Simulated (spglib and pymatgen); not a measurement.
```cif
data_EuHfO3
_chemical_formula_sum 'Eu1 Hf1 O3'
_space_group_name_H-M_alt 'Pm-3m'
_space_group_IT_number 221
_space_group_name_Hall '-P 4 2 3'
_cell_length_a 4.09769
_cell_length_b 4.09769
_cell_length_c 4.09769
_cell_angle_alpha 90.000
_cell_angle_beta 90.000
_cell_angle_gamma 90.000
loop_
_atom_site_label
_atom_site_type_symbol
_atom_site_symmetry_multiplicity
_atom_site_Wyckoff_symbol
_atom_site_fract_x
_atom_site_fract_y
_atom_site_fract_z
_atom_site_occupancy
Eu1 Eu 1 b 0.50000 0.50000 0.50000 1
Hf1 Hf 1 a 0.00000 0.00000 0.00000 1
O1 O 3 d 0.00000 0.00000 0.50000 1
```

Which lines does a powder of this crystal give with Cu Kα radiation (λ = 1.54184 Å)?

Simulated powder pattern, Cu Kα, λ = 1.54184 Å (kinematic, ideal powder, no thermal factors, no anomalous dispersion; the 30 strongest lines at most, above 1 %, up to 2θ = 90°):

```json
[
 {"2θ (°)": "21.69", "I/Imax (%)": "2.3", "hkl": "(100)"},
 {"2θ (°)": "30.86", "I/Imax (%)": "100", "hkl": "(110)"},
 {"2θ (°)": "44.21", "I/Imax (%)": "27", "hkl": "(200)"},
 {"2θ (°)": "49.76", "I/Imax (%)": "1.0", "hkl": "(210)"},
 {"2θ (°)": "54.88", "I/Imax (%)": "41", "hkl": "(211)"},
 {"2θ (°)": "64.30", "I/Imax (%)": "17", "hkl": "(220)"},
 {"2θ (°)": "73.02", "I/Imax (%)": "18", "hkl": "(310)"},
 {"2θ (°)": "81.34", "I/Imax (%)": "5.9", "hkl": "(222)"},
 {"2θ (°)": "89.49", "I/Imax (%)": "23", "hkl": "(321)"}
]
```

Structure: Materials Project mp-753781, relaxed with DFT. (spglib and pymatgen; tolerance 0.01 Å.)
